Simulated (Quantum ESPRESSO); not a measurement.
Habitual settings against a tight run: Mg₃Au (P1, 8 atoms in the cell)

Self-consistent single point.

```
CELL_PARAMETERS angstrom
      4.64519     0.00000     0.00000
     -2.32260     4.02285     0.00000
      0.00000     0.00000     9.46855
ATOMIC_POSITIONS crystal
  Mg 0.64343 0.32033 0.41639
  Mg 0.33773 0.66750 0.59199
  Mg 0.32669 0.66616 0.90660
  Mg 0.68293 0.33068 0.08743
  Mg 0.65113 0.31423 0.73906
  Mg 0.35169 0.69025 0.25454
  Au 0.02053 0.03065 0.25183
  Au 0.98587 0.98019 0.75216
```

Level of theory: LDA (PZ), GBRV 1.5 ultrasoft (LDA) pseudopotentials (plane waves; Quantum ESPRESSO).

Base settings: ecutwfc = 40 Ry; ecutrho = 320 Ry; occupations = smearing; smearing = cold; degauss = 0.0073499 Ry; potentials = {Mg: mg_lda_v1.4.uspp.F.UPF, Au: au_lda_v1.uspp.F.UPF}; K_POINTS = automatic 4 4 2 1 1 1; conv_thr = 1e-09 Ry.

Tight run (finer mesh or higher cutoff; not a proven limit): ecutwfc: 40 Ry → 56 Ry; ecutrho: 320 Ry → 448 Ry; conv_thr: 1e-09 Ry → 7.3e-11 Ry; K_POINTS: automatic 4 4 2 1 1 1 → automatic 6 6 3 1 1 1. It gave Fermi level (on the code's own zero) 6.74 eV; pressure -3.58 GPa; largest force (vector length) 0.436 eV/Å.

Quick runs, as changes from the base:
- A: ecutwfc: 40 Ry → 28 Ry; ecutrho: 320 Ry → 224 Ry; K_POINTS: automatic 4 4 2 1 1 1 → automatic 4 4 4 1 1 1
- B: smearing: cold → gauss; degauss: 0.0073499 Ry → 0.036749 Ry; K_POINTS: automatic 4 4 2 1 1 1 → automatic 4 4 4 1 1 1

Energies are extrapolated to zero smearing width, which holds to low order in the width alone (under cold and Methfessel-Paxton smearing the free energy itself is taken).

The count of work is k-points × plane waves × bands × iterations; it is no time. Core times come from one kind of shared machine and are given to one figure; runs under 30 s give none.

The starting cell comes from a database of computed structures (which also holds hypothetical and non-ambient phases and stackings), without a prior relaxation at this level. Its atoms were displaced at random from the sites of space group no. 194. In the base run, with a pressure of about -4 GPa the cell is away from its equilibrium volume at this level. Without a gap this mesh is coarse (it stands for a supercell whose shortest vector is 19 Å).

```
run  energy less tight (meV/atom)  pressure less tight (GPa)  largest miss in a force vector (eV/Å)  count of work / tight  core time / tight (rough)
---  ----------------------------  -------------------------  -------------------------------------  ---------------------  -------------------------
A                           243.4                     -13.62                                  0.018                   0.17                        0.2
B                             5.2                       0.15                                  0.027                   0.29                        0.5
```

Among the runs at the tight run's level, the energy misses run from 5.2 to 243.4 meV/atom.

Left out of this page: 3 runs of the series outside the window shown, repeating another row's setting, or not comparable.
